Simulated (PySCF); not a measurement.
Gas-phase reaction: 3 (CH₃)₃N → CH₃NH₂ + 2 C₄H₁₀ (n-butane) + N₂H₂

Method: PySCF energies plus ideal-gas RRHO corrections (1 bar). S°(298 K) at PBE0/def2-TZVP differs from the NASA 1993 table for C₄H₁₀ (n-butane) (-9 J/mol/K); whether the harmonic model or the table's entry is off was not settled. † marks an energy on the PBE0/def2-TZVP geometry and frequencies. All species are closed-shell singlets. The harmonic model lacks anharmonicity and excited electronic states, which grow with temperature; levels with a mode under 35 cm⁻¹ are left out. Internal rotation in (CH₃)₃N, CH₃NH₂, C₄H₁₀ (n-butane) is treated as a harmonic vibration of one conformer, which makes the entropy rough.

ΔH° and ΔS° at 298 K: HF/def2-TZVP† -12 kJ, 196 J/K; M06-2X/def2-TZVP† 36 kJ, 196 J/K; PBE0/def2-SVP† 40 kJ, 196 J/K.

**Question.** With the heat capacities included, give log10 K (1 bar) at 500, 1000, 1600, 2000, 2500 K from HF/def2-TZVP†, M06-2X/def2-TZVP†, PBE0/def2-SVP†.

**Answer.** 
```json
[
 {"T (K)": "500", "HF/def2-TZVP†": "11.5", "M06-2X/def2-TZVP†": "6.4", "PBE0/def2-SVP†": "6.1"},
 {"T (K)": "1000", "HF/def2-TZVP†": "10.8", "M06-2X/def2-TZVP†": "8.2", "PBE0/def2-SVP†": "8.1"},
 {"T (K)": "1600", "HF/def2-TZVP†": "10.3", "M06-2X/def2-TZVP†": "8.8", "PBE0/def2-SVP†": "8.6"},
 {"T (K)": "2000", "HF/def2-TZVP†": "10.1", "M06-2X/def2-TZVP†": "8.9", "PBE0/def2-SVP†": "8.8"},
 {"T (K)": "2500", "HF/def2-TZVP†": "9.9", "M06-2X/def2-TZVP†": "8.9", "PBE0/def2-SVP†": "8.8"}
]
```
